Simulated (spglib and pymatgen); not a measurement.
Ti₂Al₃Ni in P6₃/mmc

Space group P6₃/mmc (No. 194); a = 5.123 Å, b = 5.123 Å, c = 7.844 Å, α = 90.00°, β = 90.00°, γ = 120.00°

| atom | site | symmetry | x | y | z |
|---|---|---|---|---|---|
| Ti | 4f | 3m. | 0.3333 | 0.6667 | 0.0665 |
| Al | 6h | mm2 | 0.3363 | 0.1682 | 0.2500 |
| Ni | 2a | -3m. | 0.0000 | 0.0000 | 0.0000 |

Q: What layers does a cut along (100) meet, and what is the surface unit cell?

A: Surface mesh 5.123 Å × 7.844 Å, angle 90.0°, area 40.18 Å². The stacking repeats (up to a lateral shift) every 4.436 Å. Layers (atoms within 0.1 Å grouped), per mesh:

```tsv
layer	height (Å)	atoms	gap to next (Å)
1	0.01	Al Ti2	0.74
2	0.75	Al2	0.75
3	1.49	Ni2	0.75
4	2.24	Al2	0.74
5	2.98	Ti2 Al	1.47
```

The structure is the DFT-relaxed one (GGA, GGA+U or r2SCAN) of Materials Project entry mp-1217248. (spglib and pymatgen; tolerance 0.01 Å.)
